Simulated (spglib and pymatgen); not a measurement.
```cif
data_Al4F24Na4Rb8
_chemical_formula_sum 'Rb8 Na4 Al4 F24'
_space_group_name_H-M_alt 'Fm-3m'
_space_group_IT_number 225
_space_group_name_Hall '-F 4 2 3'
_cell_length_a 8.44928
_cell_length_b 8.44928
_cell_length_c 8.44928
_cell_angle_alpha 90.000
_cell_angle_beta 90.000
_cell_angle_gamma 90.000
loop_
_atom_site_label
_atom_site_type_symbol
_atom_site_symmetry_multiplicity
_atom_site_Wyckoff_symbol
_atom_site_fract_x
_atom_site_fract_y
_atom_site_fract_z
_atom_site_occupancy
Rb1 Rb 8 c 0.25000 0.25000 0.25000 1
Na1 Na 4 b 0.50000 0.50000 0.50000 1
Al1 Al 4 a 0.00000 0.00000 0.00000 1
F1 F 24 e 0.00000 0.00000 0.21890 1
```

Q: What layers does a cut along (110) meet, and what is the surface unit cell?

A: Surface mesh 5.975 Å × 8.449 Å, angle 90.0°, area 50.48 Å². The stacking repeats (up to a lateral shift) every 2.987 Å. Layers (atoms within 0.1 Å grouped), per mesh:

```json
[
 {"layer": "1", "height (Å)": "0.00", "atoms": "F2", "formal charge": "-2", "gap to next (Å)": "0.37"},
 {"layer": "2", "height (Å)": "0.37", "atoms": "F2", "formal charge": "-2", "gap to next (Å)": "1.31"},
 {"layer": "3", "height (Å)": "1.68", "atoms": "Al F2 Na Rb2", "formal charge": "+4", "gap to next (Å)": "1.31"}
]
```

With formal charges Rb +1, Na +1, Al +3, F -1: the layers are charged, but a repeat unit that starts at layer 2 has no dipole, Tasker type II (non-polar for that cut).

Structure: Materials Project mp-1079583, relaxed with DFT. (spglib and pymatgen; tolerance 0.01 Å.)
